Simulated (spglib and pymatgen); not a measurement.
LiEu2CI3N2 in Fd-3m

```cif
data_C16Eu32I48Li16N32
_chemical_formula_sum 'Li16 Eu32 C16 I48 N32'
_space_group_name_H-M_alt 'Fd-3m :1'
_space_group_IT_number 227
_space_group_name_Hall 'F 4d 2 3 -1d'
_cell_length_a 15.27416
_cell_length_b 15.27416
_cell_length_c 15.27416
_cell_angle_alpha 90.000
_cell_angle_beta 90.000
_cell_angle_gamma 90.000
loop_
_atom_site_label
_atom_site_type_symbol
_atom_site_symmetry_multiplicity
_atom_site_Wyckoff_symbol
_atom_site_fract_x
_atom_site_fract_y
_atom_site_fract_z
_atom_site_occupancy
Li1 Li 16 d 0.62500 0.62500 0.62500 1
Eu1 Eu 32 e 0.34176 0.34176 0.34176 1
C1 C 16 c 0.12500 0.12500 0.12500 1
I1 I 48 f 0.00000 0.00000 0.30029 1
N1 N 32 e 0.07811 0.07811 0.07811 1
```

### Question
Do the factor-group analysis of the Γ-point phonons.

### Answer
Point group m-3m, 36 atoms in the primitive cell, 108 modes. Γ = 3A1g + 3Eg + 4T1g + 7T2g + 5A2u + 5Eu + 11T1u + 6T2u. Acoustic: T1u. IR active: 10T1u. Raman active: 3A1g + 3Eg + 7T2g. Silent: 4T1g + 5A2u + 5Eu + 6T2u. (Labels as in phonopy's character tables, standard setting.)

Coordinates from mp-1200887 of the Materials Project (computed, not measured). Worked out with spglib and pymatgen to 0.01 Å.
